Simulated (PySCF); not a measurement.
Gas-phase reaction: AlHCl2 + HCl = AlH2Cl + Cl2

Energies from PySCF, thermal terms from the rigid-rotor harmonic-oscillator model, ideal gas at 1 bar. † marks an energy on the PBE0/def2-TZVP geometry and frequencies. MP2 and CCSD(T) freeze the core. All species are closed-shell singlets. AlHCl2, AlH2Cl: computed as isolated molecules; such fragments, hydroxides, amides, oligomers or adducts are transient or little studied in the gas. MP2 isn't extrapolated to the basis-set limit; its ΔH°(298 K) is 368.3 kJ in def2-SVP and 352.9 kJ in def2-TZVPP. CCSD(T) isn't extrapolated to the basis-set limit; its ΔH°(298 K) is 352.2 kJ in def2-SVP and 339.1 kJ in def2-TZVPP. The harmonic model lacks anharmonicity and excited electronic states, which grow with temperature; levels with a mode under 35 cm⁻¹ are left out.

ΔH° and ΔS° at 298 K: BLYP/def2-TZVP† 306 kJ, 1 J/K; CCSD(T)/def2-TZVPP† 339 kJ, 1 J/K; MP2/def2-SVP† 368 kJ, 1 J/K; MP2/def2-TZVPP† 353 kJ, 1 J/K; PBE0/def2-SVP† 345 kJ, 1 J/K; r2SCAN/def2-TZVP† 335 kJ, 1 J/K.

With the heat capacities included, give log10 K (1 bar) at 500, 600, 1000, 1200, 1600 K from BLYP/def2-TZVP†, CCSD(T)/def2-TZVPP†, MP2/def2-SVP†, MP2/def2-TZVPP†, PBE0/def2-SVP†, r2SCAN/def2-TZVP†.


```
T (K)  BLYP/def2-TZVP†  CCSD(T)/def2-TZVPP†  MP2/def2-SVP†  MP2/def2-TZVPP†  PBE0/def2-SVP†  r2SCAN/def2-TZVP†
-----  ---------------  -------------------  -------------  ---------------  --------------  -----------------
500              -31.9                -35.4          -38.5            -36.9           -36.0              -35.0
600              -26.6                -29.5          -32.1            -30.7           -30.0              -29.2
1000             -16.0                -17.7          -19.3            -18.5           -18.0              -17.5
1200             -13.3                -14.8          -16.1            -15.4           -15.0              -14.6
1600             -10.0                -11.1          -12.1            -11.6           -11.3              -11.0
```
